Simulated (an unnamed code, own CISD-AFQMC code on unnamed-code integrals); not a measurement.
H4Si2, SMILES `[SiH2]=[SiH2]` (charge 0, multiplicity 1).

Cartesian coordinates (Å):
SMILES: [SiH2]=[SiH2]
```xyz
6

Si    -1.0674     0.0027     0.1645
Si     1.0674    -0.0027    -0.1645
H     -1.8459    -1.2190    -0.1329
H     -1.8344     1.2395    -0.0981
H      1.8344    -1.2395     0.0981
H      1.8459     1.2190     0.1329
```
Charge 0, spin multiplicity 1.

Frozen-core correlation energies in cc-pVTZ at a geometry from B3LYP-D3(BJ)/def2-TZVP, on an HF energy of -580.13928 Ha (<S^2> = 0.00, restricted and unstable towards unrestricted orbitals). Wave-function levels are from the unnamed code, the walk from an own CISD-AFQMC code on the unnamed code integrals (time step 0.005/Ha, trial state from CCSD amplitudes, largest double 0.17).

```
level    correlation energy (mHa)
-------  ------------------------
MP2                        -246.4
CCSD                       -288.1
CCSD(T)                    -301.4
```

What correlation energy does phaseless AFQMC give, and where does it lie among these levels?

-303.0 ± 0.4 mHa (one standard error). AFQMC minus each level: MP2 -56.7 mHa, CCSD -14.9 mHa, CCSD(T) -1.6 mHa.
